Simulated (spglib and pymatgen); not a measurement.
Space group C2/m (No. 12); a = 13.334 Å, b = 3.937 Å, c = 10.309 Å, α = γ = 90.00°, β = 129.74°

```tsv
atom	site	symmetry	x	y	z
Tb	4i	m	0.0577	0.5000	0.3488
Tb	4i	m	0.2560	0.5000	0.1394
Se	4i	m	0.1651	0.0000	0.2714
Se	2c	2/m	0.5000	0.5000	0.5000
N	4i	m	0.3517	0.0000	0.1378
```

List the spots of the zero-order Laue zone for the beam along [111].

one of each Friedel pair, out to 0.79 1/Å (kinematic intensities, thin crystal, no double diffraction; above 0.5 % of the strongest):

```
hkl      g (1/Å)  d (Å)  I (%)
-------  -------  -----  -----
2 0 -2     0.197  5.078    6.0
1 -1 0     0.272  3.676    2.4
1 1 -2     0.326  3.068    1.1
3 -1 -2    0.346  2.894    100
4 0 -4     0.394  2.539    3.2
3 1 -4     0.465  2.152    5.4
5 -1 -4    0.492  2.032    0.5
2 -2 0     0.544  1.838    0.5
0 2 -2     0.567  1.763    3.5
6 0 -6     0.591  1.693    1.1
5 1 -6     0.635  1.575    7.1
2 2 -4     0.652  1.534    6.0
7 -1 -6    0.665  1.503    4.0
6 -2 -4    0.691  1.447     23
4 2 -6     0.778  1.285    8.3
8 0 -8     0.788  1.270    2.9
```

Structure: Materials Project mp-30291, relaxed with DFT. Worked out with spglib and pymatgen to 0.01 Å.
